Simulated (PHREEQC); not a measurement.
Predominance of Cu at 25 °C: total Cu 0.005 mol/kgw, in an inert sodium salt; pH is set by adding NaOH or an inert acid, and the ionic strength runs from 0.12 to 0.27 mol/kgw over the map. No CO2 enters from the air. The second axis is pe, inside the stability field of water, with full redox equilibrium. The run lets Tenorite, CuMetal, Cuprite precipitate or redissolve, and no other solid.  Each point names the form that holds most of the Cu.

Computed with PHREEQC (ion-association model, wateq4f.dat).

Question: Which form predominates at each of these points? (1) pH 7, pe 2 (Eh 0.12 V); (2) pH 7, pe 7 (Eh 0.41 V); (3) pH 7, pe -4 (Eh -0.24 V); (4) pH 9, pe 7 (Eh 0.41 V).

Answer: (1) Cuprite (solid); (2) Tenorite (solid); (3) CuMetal (solid); (4) Tenorite (solid).

Phases and species missing from the database can't appear, and slow reactions may keep a real system off this map.
